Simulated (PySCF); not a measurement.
Computed shifts of a molecule C₃H₅BO₂, PySCF with B3LYP/pcSseg-1, GIAO, gas phase, atoms alike by connectivity averaged where their shifts nearly agree, in ppm (number of nuclei): ¹³C: 243.7 (1), 158.4 (1), 141.1 (1). ¹H: 11.52 (1), 7.46 (1), 7.13 (1), 7.11 (1), 6.86 (1). References: ¹³C against TMS (σ = 181.3 ppm); ¹¹B against BF3 (σ = 86.3 ppm); ¹⁷O against H2O (σ = 333.8 ppm); ¹H against TMS (σ = 31.68 ppm), references at their B3LYP-D3(BJ)/def2-TZVP geometries, non-relativistic. The structure is a stationary point at B3LYP-D3(BJ)/def2-SVP. One conformer was computed; it need not be the lowest.

**Question.** Pick the molecule that these values belong to.
(A) CB1OCC1=O
(B) O=C1CCB1O
(C) C=C=CB(O)O
(D) C=CB(O)C=O

**Answer.** D, C=CB(O)C=O
